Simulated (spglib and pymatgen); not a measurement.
```cif
data_Cl28Cs8Nb12O20
_chemical_formula_sum 'Cs8 Nb12 Cl28 O20'
_space_group_name_H-M_alt 'C2/c'
_space_group_IT_number 15
_space_group_name_Hall '-C 2yc'
_cell_length_a 17.72161
_cell_length_b 9.07714
_cell_length_c 11.33892
_cell_angle_alpha 90.000
_cell_angle_beta 109.260
_cell_angle_gamma 90.000
loop_
_atom_site_label
_atom_site_type_symbol
_atom_site_symmetry_multiplicity
_atom_site_Wyckoff_symbol
_atom_site_fract_x
_atom_site_fract_y
_atom_site_fract_z
_atom_site_occupancy
Cs1 Cs 8 f 0.29710 0.45570 0.14540 1
Nb1 Nb 8 f 0.00220 0.21110 0.47420 1
Nb2 Nb 4 e 0.00000 0.53270 0.25000 1
Cl1 Cl 8 f 0.14410 0.20940 0.11610 1
Cl2 Cl 8 f 0.14730 0.21590 0.53580 1
Cl3 Cl 8 f 0.35630 0.06500 0.17700 1
Cl4 Cl 4 e 0.00000 0.09660 0.25000 1
O1 O 8 f 0.00060 0.71170 0.12090 1
O2 O 8 f 0.00050 0.39690 0.37420 1
O3 O 4 a 0.00000 0.00000 0.00000 1
```

Q: Decompose the zone-centre vibrations into irreducible representations and say which are IR or Raman active.

A: Point group 2/m, 34 atoms in the primitive cell, 102 modes. Γ = 23Ag + 25Bg + 26Au + 28Bu. Acoustic: Au + 2Bu. IR active: 25Au + 26Bu. Raman active: 23Ag + 25Bg. Silent: none. (Labels as in phonopy's character tables, standard setting.)

The structure is the DFT-relaxed one (GGA, GGA+U or r2SCAN) of Materials Project entry mp-1201406. Worked out with spglib and pymatgen to 0.01 Å.
